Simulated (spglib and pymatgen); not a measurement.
Simulated powder pattern, Fe Kα, λ = 1.93735 Å (kinematic, ideal powder, no thermal factors, no anomalous dispersion; the 14 strongest lines at most, above 1 %, up to 2θ = 90°):

| 2θ (°) | I/Imax (%) |
|---|---|
| 22.40 | 50 |
| 23.98 | 51 |
| 25.21 | 36 |
| 25.68 | 62 |
| 32.13 | 100 |
| 32.67 | 30 |
| 33.41 | 35 |
| 33.92 | 33 |
| 39.48 | 33 |
| 42.64 | 49 |
| 43.52 | 33 |
| 47.14 | 43 |
| 47.61 | 38 |
| 49.10 | 29 |

Task: Pick the candidate that matches the pattern.
(A) EuZrS3, Pnma (No. 62), a = 7.1539 Å, b = 9.6659 Å, c = 6.5652 Å, α = β = γ = 90.00°
(B) EuPS3, P2₁/c (No. 14), a = 6.6448 Å, b = 7.5529 Å, c = 11.2956 Å, α = γ = 90.00°, β = 124.35°
(C) SnPS3, Pc (No. 7), a = 6.5966 Å, b = 7.5714 Å, c = 11.8408 Å, α = γ = 90.00°, β = 123.76°
(D) Eu5(ZrS4)3, P-62m (No. 189), a = b = 11.7319 Å, c = 3.9165 Å, α = β = 90.00°, γ = 120.00°

Result: B, EuPS3, P2₁/c (No. 14), a = 6.6448 Å, b = 7.5529 Å, c = 11.2956 Å, α = γ = 90.00°, β = 124.35°

Other candidates: Eu5(ZrS4)3, DFT-relaxed, Materials Project mp-1189832; EuZrS3, DFT-relaxed, Materials Project mp-1189927; SnPS3, DFT-relaxed, Materials Project mp-13923.

Structure: Materials Project mp-20217, relaxed with DFT. By spglib and pymatgen, symprec 0.01 Å.
